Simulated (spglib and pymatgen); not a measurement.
```cif
data_Cu12Er8K4Se20
_chemical_formula_sum 'K4 Er8 Cu12 Se20'
_space_group_name_H-M_alt 'Cmcm'
_space_group_IT_number 63
_space_group_name_Hall '-C 2c 2'
_cell_length_a 4.11113
_cell_length_b 14.41332
_cell_length_c 17.02042
_cell_angle_alpha 90.000
_cell_angle_beta 90.000
_cell_angle_gamma 90.000
loop_
_atom_site_label
_atom_site_type_symbol
_atom_site_symmetry_multiplicity
_atom_site_Wyckoff_symbol
_atom_site_fract_x
_atom_site_fract_y
_atom_site_fract_z
_atom_site_occupancy
K1 K 4 c 0.00000 0.06222 0.75000 1
Er1 Er 8 f 0.00000 0.19219 0.09311 1
Cu1 Cu 4 c 0.00000 0.65960 0.25000 1
Cu2 Cu 8 f 0.00000 0.41632 0.02990 1
Se1 Se 8 f 0.00000 0.55986 0.11836 1
Se2 Se 4 c 0.00000 0.24913 0.25000 1
Se3 Se 8 f 0.00000 0.16597 0.57048 1
```

Question: Compute the powder pattern for Co Kα radiation (λ = 1.79026 Å).

Answer: Simulated powder pattern, Co Kα, λ = 1.79026 Å (kinematic, ideal powder, no thermal factors, no anomalous dispersion; the 30 strongest lines at most, above 1 %, up to 2θ = 90°):

| 2θ (°) | d (Å) | I/Imax (%) | hkl |
|---|---|---|---|
| 12.08 | 8.510 | 87 | (002) |
| 14.27 | 7.207 | 89 | (020) |
| 15.50 | 6.636 | 67 | (021) |
| 32.04 | 3.244 | 28 | (113) |
| 33.31 | 3.124 | 100 | (130) |
| 33.81 | 3.078 | 17 | (025) |
| 33.88 | 3.072 | 81 | (131) |
| 35.55 | 2.932 | 81 | (132) |
| 36.79 | 2.837 | 78 | (006) |
| 39.65 | 2.640 | 48 | (026) |
| 41.65 | 2.518 | 87 | (134) |
| 42.41 | 2.474 | 16 | (045) |
| 44.57 | 2.360 | 68 | (150) |
| 45.71 | 2.305 | 17 | (116) |
| 45.73 | 2.304 | 42 | (027) |
| 46.35 | 2.274 | 45 | (152) |
| 47.74 | 2.212 | 34 | (063) |
| 50.46 | 2.100 | 42 | (136) |
| 51.40 | 2.064 | 18 | (154) |
| 51.63 | 2.056 | 74 | (200) |
| 54.97 | 1.940 | 29 | (155) |
| 55.62 | 1.919 | 64 | (137) |
| 59.12 | 1.814 | 19 | (156) |
| 59.58 | 1.802 | 18 | (080) |
| 65.06 | 1.665 | 30 | (206) |
| 67.00 | 1.622 | 22 | (226) |
| 71.41 | 1.534 | 23 | (227) |
| 72.95 | 1.506 | 20 | (263) |
| 76.67 | 1.443 | 20 | (193) |
| 82.70 | 1.355 | 15 | (280) |

The structure is the DFT-relaxed one (GGA, GGA+U or r2SCAN) of Materials Project entry mp-1192275. Analysis: spglib and pymatgen, 0.01 Å.
